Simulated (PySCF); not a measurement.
PySCF input for SiF3Cl, SMILES F[Si](F)(F)Cl, r2SCAN/def2-TZVP. Coordinates come from a B3LYP-D3(BJ)/def2-SVP optimisation.

```python
import numpy as np
from pyscf import gto, scf, dft, lo
from pyscf.data import radii
from pyscf.prop.polarizability import rks as pol

mol = gto.M(
    atom='''
    F    -1.29455125    0.74740951    0.89087420
    Si   -0.00000000   -0.00000000    0.33212066
    F    -0.00000000   -1.49481902    0.89087420
    F     1.29455125    0.74740951    0.89087420
    Cl   -0.00000000   -0.00000000   -1.68842898
    ''',
    basis='def2-TZVP',
    charge=0,
    spin=0,
    symmetry=True,
    max_memory=1600,
    verbose=4,
)
mf = dft.RKS(mol, xc='r2scan').density_fit(auxbasis='def2-universal-jkfit')
mf.grids.level = 4
mf.conv_tol = 1e-10
mf.max_cycle = 100
mf.kernel()
mf.analyze()

# [left out here: the lines that compute and print the populations, bond orders and multipoles]
```

It prints:

```
[...]
MO #65 (A' #43), energy= 0.97245767450658 occ= 0
MO #66 (A" #23), energy= 1.03448409728123 occ= 0
MO #67 (A' #44), energy= 1.0344848743251 occ= 0
MO #68 (A' #45), energy= 1.04221415951929 occ= 0
MO #69 (A" #24), energy= 1.09514509037565 occ= 0
MO #70 (A' #46), energy= 1.16644085764707 occ= 0
MO #71 (A" #25), energy= 1.16644182617713 occ= 0
MO #72 (A' #47), energy= 1.18541476355752 occ= 0
MO #73 (A' #48), energy= 1.29177408215327 occ= 0
MO #74 (A" #26), energy= 1.29178170110496 occ= 0
MO #75 (A' #49), energy= 1.36623144006196 occ= 0
MO #76 (A' #50), energy= 1.56059460925953 occ= 0
MO #77 (A' #51), energy= 1.5745874753614 occ= 0
MO #78 (A" #27), energy= 1.57458841071981 occ= 0
MO #79 (A" #28), energy= 1.75982526436027 occ= 0
MO #80 (A' #52), energy= 1.75982681293643 occ= 0
MO #81 (A' #53), energy= 1.83597259968077 occ= 0
MO #82 (A" #29), energy= 1.83597300258545 occ= 0
MO #83 (A' #54), energy= 1.89820500065015 occ= 0
MO #84 (A" #30), energy= 1.90354325270057 occ= 0
MO #85 (A" #31), energy= 1.94166816468001 occ= 0
MO #86 (A' #55), energy= 1.94166826529512 occ= 0
MO #87 (A" #32), energy= 1.99330758365989 occ= 0
MO #88 (A' #56), energy= 1.99330773990959 occ= 0
MO #89 (A" #33), energy= 2.05801857669143 occ= 0
MO #90 (A' #57), energy= 2.06609725502434 occ= 0
MO #91 (A' #58), energy= 2.14723711539731 occ= 0
MO #92 (A' #59), energy= 2.18533375866129 occ= 0
MO #93 (A" #34), energy= 2.1853339301069 occ= 0
MO #94 (A" #35), energy= 2.23600149949296 occ= 0
MO #95 (A' #60), energy= 2.23600164290487 occ= 0
MO #96 (A' #61), energy= 2.3105924518808 occ= 0
MO #97 (A' #62), energy= 2.46259103037453 occ= 0
MO #98 (A' #63), energy= 2.50833431412453 occ= 0
MO #99 (A" #36), energy= 2.50834054955591 occ= 0
MO #100 (A' #64), energy= 2.50925082002116 occ= 0
MO #101 (A' #65), energy= 2.53877706252905 occ= 0
MO #102 (A" #37), energy= 2.53878091513478 occ= 0
MO #103 (A" #38), energy= 2.55967749674398 occ= 0
MO #104 (A' #66), energy= 2.62215725420439 occ= 0
MO #105 (A" #39), energy= 2.62216145975483 occ= 0
MO #106 (A" #40), energy= 2.63192577074901 occ= 0
MO #107 (A' #67), energy= 2.63192595549862 occ= 0
MO #108 (A' #68), energy= 2.8831908350864 occ= 0
MO #109 (A" #41), energy= 3.2498199341436 occ= 0
MO #110 (A' #69), energy= 3.24982070425502 occ= 0
MO #111 (A" #42), energy= 3.31901889268284 occ= 0
MO #112 (A' #70), energy= 3.32208624142109 occ= 0
MO #113 (A' #71), energy= 3.33387326884996 occ= 0
MO #114 (A" #43), energy= 3.33387937927359 occ= 0
MO #115 (A' #72), energy= 3.56875552421122 occ= 0
MO #116 (A' #73), energy= 3.74329778784833 occ= 0
MO #117 (A" #44), energy= 3.74329951893187 occ= 0
MO #118 (A' #74), energy= 3.95767381327145 occ= 0
MO #119 (A" #45), energy= 4.0712198552686 occ= 0
MO #120 (A' #75), energy= 4.07122192278829 occ= 0
MO #121 (A' #76), energy= 6.16073336441829 occ= 0
MO #122 (A" #46), energy= 6.21763804272415 occ= 0
MO #123 (A' #77), energy= 6.21763897418094 occ= 0
MO #124 (A" #47), energy= 6.88449920236053 occ= 0
MO #125 (A" #48), energy= 6.90432005916586 occ= 0
MO #126 (A' #78), energy= 6.90432095663537 occ= 0
MO #127 (A" #49), energy= 6.92063249763122 occ= 0
MO #128 (A' #79), energy= 6.92063504568121 occ= 0
MO #129 (A" #50), energy= 6.92240586478393 occ= 0
MO #130 (A' #80), energy= 6.92286772252133 occ= 0
MO #131 (A" #51), energy= 6.92287387532948 occ= 0
MO #132 (A' #81), energy= 6.92715817046567 occ= 0
MO #133 (A' #82), energy= 6.95065486991795 occ= 0
MO #134 (A" #52), energy= 6.95065836085521 occ= 0
MO #135 (A' #83), energy= 6.95544080870893 occ= 0
MO #136 (A" #53), energy= 6.98391763823284 occ= 0
MO #137 (A' #84), energy= 6.98392437660373 occ= 0
MO #138 (A" #54), energy= 6.98603781304697 occ= 0
MO #139 (A' #85), energy= 7.00227550564757 occ= 0
MO #140 (A' #86), energy= 7.01650748487239 occ= 0
MO #141 (A" #55), energy= 7.01650795583044 occ= 0
MO #142 (A' #87), energy= 7.10159690853949 occ= 0
MO #143 (A" #56), energy= 7.31572939254646 occ= 0
MO #144 (A' #88), energy= 7.31573161699371 occ= 0
MO #145 (A" #57), energy= 8.28579223436735 occ= 0
MO #146 (A' #89), energy= 8.31082579137815 occ= 0
MO #147 (A" #58), energy= 8.31082741159394 occ= 0
MO #148 (A' #90), energy= 8.37821324292535 occ= 0
MO #149 (A" #59), energy= 8.37821965938258 occ= 0
MO #150 (A' #91), energy= 8.42440866177651 occ= 0
MO #151 (A' #92), energy= 8.61942037169389 occ= 0
MO #152 (A' #93), energy= 8.64102762583935 occ= 0
MO #153 (A" #60), energy= 8.64102821025857 occ= 0
MO #154 (A' #94), energy= 8.66481711850262 occ= 0
MO #155 (A" #61), energy= 8.67840116351513 occ= 0
MO #156 (A" #62), energy= 8.70344701722529 occ= 0
MO #157 (A' #95), energy= 8.70344727066462 occ= 0
MO #158 (A' #96), energy= 8.91404079815662 occ= 0
MO #159 (A" #63), energy= 8.91404419834643 occ= 0
MO #160 (A' #97), energy= 10.7438146157368 occ= 0
MO #161 (A" #64), energy= 10.7438149045645 occ= 0
MO #162 (A' #98), energy= 10.9029074472586 occ= 0
MO #163 (A' #99), energy= 11.6631733539939 occ= 0
MO #164 (A' #100), energy= 24.891593894002 occ= 0
MO #165 (A' #101), energy= 56.8696368277144 occ= 0
MO #166 (A" #65), energy= 56.9599105853017 occ= 0
MO #167 (A' #102), energy= 56.9599115782668 occ= 0
 ** Mulliken pop on meta-lowdin orthogonal AOs  **
 ** Mulliken pop  **
pop of  0 F 1s            1.99996
pop of  0 F 2s            1.84439
pop of  0 F 3s            0.00239
pop of  0 F 4s            0.00046
pop of  0 F 5s            0.00006
pop of  0 F 2px           1.82590
pop of  0 F 2py           1.88522
pop of  0 F 2pz           1.89796
pop of  0 F 3px           0.00055
pop of  0 F 3py           0.00099
pop of  0 F 3pz           0.00157
pop of  0 F 4px           0.00136
pop of  0 F 4py           0.00070
pop of  0 F 4pz           0.00052
pop of  0 F 3dxy          0.00307
pop of  0 F 3dyz          0.00102
pop of  0 F 3dz^2         0.00135
pop of  0 F 3dxz          0.00240
pop of  0 F 3dx2-y2       0.00242
pop of  0 F 4dxy          0.00056
pop of  0 F 4dyz          0.00018
pop of  0 F 4dz^2         0.00025
pop of  0 F 4dxz          0.00043
pop of  0 F 4dx2-y2       0.00043
pop of  0 F 4f-3          0.00009
pop of  0 F 4f-2          0.00007
pop of  0 F 4f-1          0.00002
pop of  0 F 4f+0          0.00004
pop of  0 F 4f+1          0.00005
pop of  0 F 4f+2          0.00004
pop of  0 F 4f+3          0.00006
pop of  1 Si 1s           1.99998
pop of  1 Si 2s           1.99972
pop of  1 Si 3s           0.68535
pop of  1 Si 4s           0.01481
pop of  1 Si 5s           0.00064
pop of  1 Si 2px          1.99992
pop of  1 Si 2py          1.99992
pop of  1 Si 2pz          1.99992
pop of  1 Si 3px          0.45664
pop of  1 Si 3py          0.45664
pop of  1 Si 3pz          0.54810
pop of  1 Si 4px          0.01463
pop of  1 Si 4py          0.01463
pop of  1 Si 4pz          0.01918
pop of  1 Si 5px          0.00302
pop of  1 Si 5py          0.00302
pop of  1 Si 5pz          0.00143
pop of  1 Si 6px          0.00021
pop of  1 Si 6py          0.00021
pop of  1 Si 6pz          0.00007
pop of  1 Si 3dxy         0.01502
pop of  1 Si 3dyz         0.01639
pop of  1 Si 3dz^2        0.01707
pop of  1 Si 3dxz         0.01639
pop of  1 Si 3dx2-y2      0.01502
pop of  1 Si 4dxy         0.00553
pop of  1 Si 4dyz         0.00439
pop of  1 Si 4dz^2        0.00613
pop of  1 Si 4dxz         0.00439
pop of  1 Si 4dx2-y2      0.00553
pop of  1 Si 4f-3         0.00081
pop of  1 Si 4f-2         0.00051
pop of  1 Si 4f-1         0.00219
pop of  1 Si 4f+0         0.00166
pop of  1 Si 4f+1         0.00219
pop of  1 Si 4f+2         0.00051
pop of  1 Si 4f+3         0.00298
pop of  2 F 1s            1.99996
pop of  2 F 2s            1.84439
pop of  2 F 3s            0.00239
pop of  2 F 4s            0.00046
pop of  2 F 5s            0.00006
pop of  2 F 2px           1.91489
pop of  2 F 2py           1.79624
pop of  2 F 2pz           1.89796
pop of  2 F 3px           0.00122
pop of  2 F 3py           0.00032
pop of  2 F 3pz           0.00157
pop of  2 F 4px           0.00037
pop of  2 F 4py           0.00169
pop of  2 F 4pz           0.00052
pop of  2 F 3dxy          0.00210
pop of  2 F 3dyz          0.00309
pop of  2 F 3dz^2         0.00135
pop of  2 F 3dxz          0.00033
pop of  2 F 3dx2-y2       0.00339
pop of  2 F 4dxy          0.00037
pop of  2 F 4dyz          0.00056
pop of  2 F 4dz^2         0.00025
pop of  2 F 4dxz          0.00006
pop of  2 F 4dx2-y2       0.00063
pop of  2 F 4f-3          0.00009
pop of  2 F 4f-2          0.00002
pop of  2 F 4f-1          0.00006
pop of  2 F 4f+0          0.00004
pop of  2 F 4f+1          0.00000
pop of  2 F 4f+2          0.00009
pop of  2 F 4f+3          0.00006
pop of  3 F 1s            1.99996
pop of  3 F 2s            1.84439
pop of  3 F 3s            0.00239
pop of  3 F 4s            0.00046
pop of  3 F 5s            0.00006
pop of  3 F 2px           1.82590
pop of  3 F 2py           1.88522
pop of  3 F 2pz           1.89796
pop of  3 F 3px           0.00055
pop of  3 F 3py           0.00099
pop of  3 F 3pz           0.00157
pop of  3 F 4px           0.00136
pop of  3 F 4py           0.00070
pop of  3 F 4pz           0.00052
pop of  3 F 3dxy          0.00307
pop of  3 F 3dyz          0.00102
pop of  3 F 3dz^2         0.00135
pop of  3 F 3dxz          0.00240
pop of  3 F 3dx2-y2       0.00242
pop of  3 F 4dxy          0.00056
pop of  3 F 4dyz          0.00018
pop of  3 F 4dz^2         0.00025
pop of  3 F 4dxz          0.00043
pop of  3 F 4dx2-y2       0.00043
pop of  3 F 4f-3          0.00009
pop of  3 F 4f-2          0.00007
pop of  3 F 4f-1          0.00002
pop of  3 F 4f+0          0.00004
pop of  3 F 4f+1          0.00005
pop of  3 F 4f+2          0.00004
pop of  3 F 4f+3          0.00006
pop of  4 Cl 1s           1.99999
pop of  4 Cl 2s           1.99978
pop of  4 Cl 3s           1.84880
pop of  4 Cl 4s           0.00156
pop of  4 Cl 5s           0.00018
pop of  4 Cl 2px          1.99994
pop of  4 Cl 2py          1.99994
pop of  4 Cl 2pz          1.99992
pop of  4 Cl 3px          1.90668
pop of  4 Cl 3py          1.90668
pop of  4 Cl 3pz          1.53950
pop of  4 Cl 4px          0.00106
pop of  4 Cl 4py          0.00106
pop of  4 Cl 4pz          0.00364
pop of  4 Cl 5px          0.00021
pop of  4 Cl 5py          0.00021
pop of  4 Cl 5pz          0.00092
pop of  4 Cl 6px          0.00008
pop of  4 Cl 6py          0.00008
pop of  4 Cl 6pz          0.00035
pop of  4 Cl 3dxy         0.00017
pop of  4 Cl 3dyz         0.00530
pop of  4 Cl 3dz^2        0.01576
pop of  4 Cl 3dxz         0.00530
pop of  4 Cl 3dx2-y2      0.00017
pop of  4 Cl 4dxy         0.00005
pop of  4 Cl 4dyz         0.00054
pop of  4 Cl 4dz^2        0.00077
pop of  4 Cl 4dxz         0.00054
pop of  4 Cl 4dx2-y2      0.00005
pop of  4 Cl 4f-3         0.00000
pop of  4 Cl 4f-2         0.00003
pop of  4 Cl 4f-1         0.00050
pop of  4 Cl 4f+0         0.00137
pop of  4 Cl 4f+1         0.00050
pop of  4 Cl 4f+2         0.00003
pop of  4 Cl 4f+3         0.00000
 [note: PySCF takes these on meta-Lowdin orbitals]
 ** Mulliken atomic charges  **
charge of    0F =     -0.47452
charge of    1Si =      1.66522
charge of    2F =     -0.47452
charge of    3F =     -0.47451
charge of    4Cl =     -0.24168
Dipole moment(X, Y, Z, Debye):  0.00001,  0.00000, -0.71354
Mulliken charges [-0.2768  1.0026 -0.2768 -0.2768 -0.1722] spin [0. 0. 0. 0. 0.]
lowdin charges [ 0.0436 -0.4461  0.0436  0.0436  0.3154] spin [0. 0. 0. 0. 0.]
meta_lowdin charges [-0.4745  1.6652 -0.4745 -0.4745 -0.2417] spin [0. 0. 0. 0. 0.]
IAO charges [-0.5117  1.8094 -0.5117 -0.5117 -0.2742] spin [0. 0. 0. 0. 0.]
bond order F1-Si2: Mayer 1.161, Wiberg (Lowdin) 1.752
bond order Si2-F3: Mayer 1.161, Wiberg (Lowdin) 1.752
bond order Si2-F4: Mayer 1.161, Wiberg (Lowdin) 1.752
bond order Si2-Cl5: Mayer 1.259, Wiberg (Lowdin) 1.926
dipole / D [ 0.      0.     -0.7135] traceless quadrupole (Buckingham) / D A [[-1.0055  0.      0.    ]
 [ 0.     -1.0056  0.    ]
 [ 0.      0.      2.0111]]
ESP charges [-0.1744  0.5907 -0.1752 -0.1744 -0.0666]
Isotropic polarizability 31.9652856712
Polarizability anisotropy 9.70309252873
```

The run converged.
